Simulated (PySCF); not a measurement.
C₃H₄O₂, SMILES `OCC1=CO1` (H–O–C–C torsion -60°, O–C–C–O torsion 173°), neutral singlet in the gas phase. 

Cartesian coordinates (Å):
```xyz
9

O     -1.4131     0.5248    -1.0129
C     -0.8163    -0.5096    -0.2607
C      0.5546    -0.1873     0.1836
C      1.5602     0.5940     0.1972
O      1.3983    -0.8637     1.0248
H     -1.4603     1.3177    -0.4665
H     -1.4002    -0.7817     0.6291
H     -0.7790    -1.3935    -0.9022
H      2.3559     1.2993     0.2343
```
Charge 0, multiplicity 1.

All levels are single points at this geometry (B3LYP-D3(BJ)/def2-TZVP); Pople sets use spherical d functions. Orbital energies aren't observables, and empty levels follow the basis.

```csv
level,HOMO (eV),LUMO (eV),gap (eV),dipole (D),"vertical IE, Delta-SCF (eV)"
B3LYP-D3(BJ)/def2-TZVP in PySCF,-5.86,-0.56,5.30,1.98,8.58
PBE-D3(BJ)/def2-TZVP in PySCF,-4.65,-1.41,3.24,1.86,8.41
B3LYP/3-21G in PySCF,-5.22,0.25,5.47,2.00,–
B3LYP/6-31G* in PySCF,-5.35,0.20,5.56,2.06,8.29
BP86/6-31G* in PySCF,-4.22,-0.85,3.37,1.97,–
M06-2X/6-31G* in PySCF,-7.17,1.43,8.60,2.10,–
HF/3-21G in PySCF,-9.22,4.31,13.53,2.35,–
HF/6-31G* in PySCF,-9.10,4.44,13.54,2.43,–
HF/STO-3G in PySCF,-6.85,8.39,15.25,1.49,–
```
